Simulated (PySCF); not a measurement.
Gas-phase reaction: 2 SnH3Cl + H2 = 2 SnH4 + Cl2

Method: PySCF energies (xtb for GFN2) plus ideal-gas RRHO corrections (1 bar). † marks an energy on the PBE0/def2-TZVP geometry and frequencies; other levels use their own. CCSD(T) freezes the core. All species are closed-shell singlets. Sn: scalar-relativistic def2 core potential, no spin-orbit coupling. SnH3Cl: computed as isolated molecules; such fragments, hydroxides, amides, oligomers or adducts are transient or little studied in the gas. CCSD(T) isn't extrapolated to the basis-set limit; its ΔH°(298 K) is 327.9 kJ in def2-SVP and 324.8 kJ in def2-TZVPP. The harmonic model lacks anharmonicity and excited electronic states, which grow with temperature; levels with a mode under 35 cm⁻¹ are left out.

ΔH° and ΔS° at 298 K: CCSD(T)/def2-SVP† 328 kJ, -3 J/K; GFN2-xTB 212 kJ, -10 J/K; HF/def2-TZVP† 350 kJ, -3 J/K.

With the heat capacities included, give log10 K (1 bar) at 500, 1000, 1200, 1400, 2000 K from CCSD(T)/def2-SVP†, GFN2-xTB, HF/def2-TZVP†.


```csv
T (K),CCSD(T)/def2-SVP†,GFN2-xTB,HF/def2-TZVP†
500,-34.5,-22.8,-36.8
1000,-17.6,-12.0,-18.7
1200,-14.8,-10.3,-15.7
1400,-12.8,-9.0,-13.6
2000,-9.2,-6.8,-9.7
```
